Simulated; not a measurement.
## Relaxation of the atoms of K3FeF6 (P1, 10 atoms in the cell) at several settings

```
K3FeF6
1.0
    0.00000     4.38094     4.38094
    4.38094     0.00000     4.38094
    4.38094     4.38094     0.00000
K Fe F
3 1 6
Cartesian
  2.32430   2.21349   2.24579
  6.57493   6.56812   6.58864
  4.38760   4.35801   4.38326
  0.00869   0.04359  -0.09358
  1.89843   4.46208   4.44710
  6.96215   4.42422   4.37594
  4.38187   1.87798   4.20784
  4.30222   6.78312   4.36693
  4.25254   4.33091   1.95299
  4.33569   4.36688   6.95350
```
Moments meant for the start (each program seeds them in its own way; μB, in the order of the atoms K K K Fe F F F F F F): 0.0 0.0 0.0 4.0 0.0 0.0 0.0 0.0 0.0 0.0.

Base: PBEsol+U, default PAW files made with PBE. Its settings: kpoints.mp_grid.grid = 3 3 3; hamiltonian.xc = pbesol; hamiltonian.pseudopotentials = {kind: paw} (the program's default PAW files); hamiltonian.hubbard.sites = [{species: Fe, l: d, u_eff: 5.3}] eV; magnetization.spin_polarized = true; scf.occupations.method = gaussian; scf.occupations.width = 0.05 eV. Starting volume 16.82 Å³ per atom.

Each line gives the change from the base single point and the result:

- atoms moved at random; relax: default → atoms; relax.f_tol: default → 0.03 eV/Å: pressure -0.38 GPa; largest force (vector length) 0.003 eV/Å; relaxation steps 12; free energy against the base single point -105.4 meV/atom.
- atoms moved at random; relax: default → atoms; relax.f_tol: default → 0.005 eV/Å: pressure -0.38 GPa; largest force (vector length) 0.001 eV/Å; relaxation steps 12; free energy against the base single point -105.4 meV/atom.
- relax: default → atoms: pressure -0.38 GPa; largest force (vector length) 0.008 eV/Å; relaxation steps 10; free energy against the base single point -105.4 meV/atom.

The starting cell comes from a database of computed structures (which also holds hypothetical and non-ambient phases and stackings), without a prior relaxation at this level. Its atoms were displaced at random from the sites of space group no. 225. With one magnetic atom in the cell only a parallel order is possible. With U or open f shells several self-consistent states can exist. In the base run, forces exceed 1 eV/Å. The program's pressure includes its estimate of the finite-basis (Pulay) stress.

These are the values that this program gave, and no reference: magnets with a U can end in a higher state.

Keys are those of the program.
